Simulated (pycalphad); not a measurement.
All values are pycalphad results on the COST 507 light-alloy database (1999) (1 atm), not direct measurements. These are 1990s assessments: newer ones move some temperatures and phases. Kinetics are ignored, which matters at the lower temperatures.

# Mn-2.8Al (at.%): equilibrium cooling sequence

```tsv
T (°C)	phases above	phases below
1266.6	liquid	bcc + liquid
1261.2	bcc + liquid	bcc
1130.5	bcc	bcc + fcc
1129.9	bcc + fcc	fcc
1060.2	fcc	β-Mn + fcc
1059.3	β-Mn + fcc	β-Mn
649.5	β-Mn	α-Mn + β-Mn
599.7	α-Mn + β-Mn	α-Mn
```

Changes were sought between steps of 40 K, so a narrower field can be missed.
